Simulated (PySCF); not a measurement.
Isomers of C2H3NO2. Gas-phase values, no solvent. One relaxed conformer stands for each flexible species; it need not be the lowest. Strings in code marks are SMILES.

The four lowest singlet excitations (Tamm–Dancoff). All values below come from PySCF with PBE0-D4/def2-TZVP. Excitations are Tamm–Dancoff values on a coarser integration grid. The basis has no diffuse functions, so Rydberg states are missing or too high.

```tsv
state	energy (eV)	wavelength (nm)	oscillator strength
S1	5.43	228	0.000
S2	6.07	204	0.004
S3	7.29	170	0.321
S4	7.30	170	0.017
```

### Question
Identify which member gives these states.
A. `O=C/N=C/O` (O–C–N–C torsion 34°, N–C–O–H torsion 2°)
B. `[H]/N=C/OC=O` (N–C–O–C torsion 180°, C–O–C–O torsion 0°)
C. `NC(O)=C=O`
D. `O=CNC=O` (O–C–N–C torsion 0°, C–N–C–O torsion 0°)

### Answer
B, `[H]/N=C/OC=O` (N–C–O–C torsion 180°, C–O–C–O torsion 0°)
